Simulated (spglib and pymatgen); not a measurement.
```cif
data_Cs8F48K4Mn12
_chemical_formula_sum 'K4 Cs8 Mn12 F48'
_space_group_name_H-M_alt 'C2/c'
_space_group_IT_number 15
_space_group_name_Hall '-C 2yc'
_cell_length_a 13.42781
_cell_length_b 7.74824
_cell_length_c 12.96441
_cell_angle_alpha 90.000
_cell_angle_beta 108.858
_cell_angle_gamma 90.000
loop_
_atom_site_label
_atom_site_type_symbol
_atom_site_symmetry_multiplicity
_atom_site_Wyckoff_symbol
_atom_site_fract_x
_atom_site_fract_y
_atom_site_fract_z
_atom_site_occupancy
K1 K 4 e 0.00000 0.22790 0.75000 1
Cs1 Cs 8 f 0.18970 0.28520 0.32260 1
Mn1 Mn 4 c 0.25000 0.25000 0.00000 1
Mn2 Mn 4 a 0.00000 0.00000 0.00000 1
Mn3 Mn 4 b 0.00000 0.50000 0.00000 1
F1 F 8 f 0.07130 0.03340 0.14800 1
F2 F 8 f 0.29700 0.18960 0.14760 1
F3 F 8 f 0.16290 0.42490 0.02980 1
F4 F 8 f 0.05120 0.73300 0.02880 1
F5 F 8 f 0.01730 0.47120 0.14680 1
F6 F 8 f 0.37530 0.44620 0.03620 1
```

**Question.** Compute the powder pattern for Co Kα radiation (λ = 1.79026 Å).

**Answer.** Simulated powder pattern, Co Kα, λ = 1.79026 Å (kinematic, ideal powder, no thermal factors, no anomalous dispersion; the 30 strongest lines at most, above 1 %, up to 2θ = 90°):

| 2θ (°) | d (Å) | I/Imax (%) | hkl |
|---|---|---|---|
| 26.71 | 3.875 | 57 | (-3 1 1)+(020) |
| 26.98 | 3.837 | 40 | (202) |
| 27.44 | 3.774 | 78 | (-1 1 3) |
| 28.04 | 3.694 | 11 | (021) |
| 31.40 | 3.308 | 100 | (220) |
| 31.42 | 3.306 | 58 | (311) |
| 31.59 | 3.288 | 53 | (-4 0 2) |
| 31.72 | 3.276 | 48 | (022) |
| 32.01 | 3.247 | 52 | (-3 1 3) |
| 32.05 | 3.243 | 55 | (113) |
| 32.53 | 3.196 | 35 | (-2 0 4) |
| 32.73 | 3.177 | 18 | (400) |
| 33.12 | 3.141 | 31 | (-2 2 2) |
| 41.80 | 2.509 | 11 | (402) |
| 42.58 | 2.465 | 19 | (-2 2 4) |
| 47.90 | 2.205 | 18 | (330)+(-4 2 4) |
| 48.11 | 2.196 | 11 | (-3 3 2) |
| 48.40 | 2.184 | 17 | (115) |
| 50.22 | 2.109 | 22 | (331) |
| 50.31 | 2.106 | 12 | (422) |
| 50.62 | 2.094 | 10 | (-3 3 3) |
| 50.81 | 2.086 | 10 | (-6 0 4) |
| 51.31 | 2.068 | 11 | (-5 1 5) |
| 51.92 | 2.045 | 25 | (006) |
| 55.03 | 1.937 | 49 | (-6 2 2) |
| 55.05 | 1.937 | 18 | (040) |
| 55.63 | 1.918 | 16 | (404) |
| 56.63 | 1.887 | 26 | (-2 2 6) |
| 64.87 | 1.669 | 10 | (-4 4 2) |
| 67.01 | 1.622 | 15 | (226) |

Coordinates from mp-572298 of the Materials Project (computed, not measured). Analysis: spglib and pymatgen, 0.01 Å.
